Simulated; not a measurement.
## FeS2 structure problem

A model phase of FeS$_{2}$ is hexagonal.

Simulated powder pattern, Cu Kα, λ = 1.54184 Å (kinematic, ideal powder, no thermal factors, no anomalous dispersion; the 18 strongest lines at most, above 1 %, up to 2θ = 90°):

```
2θ (°)  I/Imax (%)
------  ----------
13.26          100
32.80           20
35.52           12
38.68           31
47.63           38
55.01          2.5
58.55           13
59.07          6.8
60.32          9.3
65.54          2.1
68.75          1.9
70.38          1.4
70.52          2.4
72.40          4.3
78.71          7.9
79.98          2.5
84.54          4.0
87.95          2.1
```

**Question.** Assign Miller indices and find the cell.

**Answer.** Centring P, a = b = 3.153 Å, c = 13.354 Å, α = β = 90.00°, γ = 120.00°. Lines: 13.26° (0002), 32.80° (1 0 -1 0), 35.52° (1 0 -1 2), 38.68° (1 0 -1 3), 47.63° (1 0 -1 5), 55.01° (0008), 58.55° (1 1 -2 0), 59.07° (1 0 -1 7), 60.32° (1 1 -2 2), 65.54° (1 0 -1 8), 68.75° (2 0 -2 0), 70.38° (2 0 -2 2), 70.52° (0 0 0 10), 72.40° (2 0 -2 3), 78.71° (2 0 -2 5), 79.98° (1 0 -1 10), 84.54° (1 1 -2 8), 87.95° (2 0 -2 7). The structure behind the pattern has space group P6₃/mmc (No. 194); the lines alone need not fix it.

Cell and atoms are relaxed ones (PBE, magnetic, in a state not proven the lowest, no dispersion term). The cell is a decorated prototype, which may or may not be a known phase. Worked out with spglib and pymatgen to 0.01 Å.
